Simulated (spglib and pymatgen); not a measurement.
K₄CrO₄: triclinic, a = 6.3080 Å, b = 6.4062 Å, c = 9.3389 Å, α = 72.37°, β = 79.93°, γ = 66.93°.

Q: Compute d for (101) and (3 -1 0) and their interplanar angle.

A: d(101) = 5.000 Å, d(3 -1 0) = 1.655 Å, angle between normals 32.6°; both lie in the zone [1 3 -1].

Q: Compute d for (322) and (3 3 -2) and their interplanar angle.

A: d(322) = 1.980 Å, d(3 3 -2) = 1.450 Å, angle between normals 49.1°; both lie in the zone [-10 12 3].

Q: Give the spacings of the planes (021) and (3 1 -1) and the angle between them.

A: d(021) = 2.941 Å, d(3 1 -1) = 1.947 Å, angle between normals 95.0°; both lie in the zone [-1 1 -2].

The structure is the DFT-relaxed one (GGA, GGA+U or r2SCAN) of Materials Project entry mp-1211715. Worked out with spglib and pymatgen to 0.01 Å.
